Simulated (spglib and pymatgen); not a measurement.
**KGaCl4 structure problem**

Space group P2₁/c (No. 14); a = 7.2937 Å, b = 10.2955 Å, c = 11.5281 Å, α = γ = 90.00°, β = 125.69°

```
atom  site  symmetry       x       y       z
----  ----  --------  ------  ------  ------
K       4e         1  0.0237  0.2998  0.2047
Ga      4e         1  0.4303  0.0480  0.1843
Cl      4e         1  0.3803  0.8729  0.0629
Cl      4e         1  0.2884  0.0257  0.3066
Cl      4e         1  0.2053  0.5803  0.1713
Cl      4e         1  0.2604  0.2176  0.0478
```

Compute the powder pattern for neutron radiation (λ = 1.5401 Å).

Simulated powder pattern, neutron, λ = 1.5401 Å (kinematic, ideal powder, no thermal factors, coherent scattering alone; the 30 strongest lines at most, above 1 %, up to 2θ = 90°):

```
2θ (°)  d (Å)  I/Imax (%)                hkl
------  -----  ----------  -----------------
14.94   5.924          42              (100)
15.85   5.586          39           (-1 0 2)
19.66   4.511          39              (021)
23.57   3.770          66              (111)
25.69   3.464          97              (022)
27.65   3.222          37              (031)
28.17   3.164         100           (-2 1 3)
29.01   3.075          55           (-1 2 3)
29.88   2.987          44              (013)
30.03   2.972          63           (-2 2 2)
30.06   2.970          46              (130)
30.14   2.962          31              (200)
30.43   2.934          32              (102)
31.08   2.874          69           (-2 2 1)
32.31   2.768          51              (032)
33.20   2.695          64           (-2 1 4)
36.15   2.482          63              (041)
37.79   2.378          67              (211)
38.72   2.323          34           (-3 1 2)
40.10   2.246          30           (-2 1 5)
47.51   1.911          50           (-2 3 5)
52.39   1.744          61              (232)
53.15   1.721          43           (-3 4 4)
54.80   1.673          51           (-2 3 6)
54.88   1.671          33           (-4 2 5)
54.91   1.670          52           (-1 6 1)
55.94   1.642          41           (-4 2 2)
62.75   1.479          35           (-4 4 3)
66.68   1.401          32  (-3 6 3)+(-5 2 5)
82.28   1.170          36              (008)
```

The structure is the DFT-relaxed one (GGA, GGA+U or r2SCAN) of Materials Project entry mp-30219. Worked out with spglib and pymatgen to 0.01 Å.
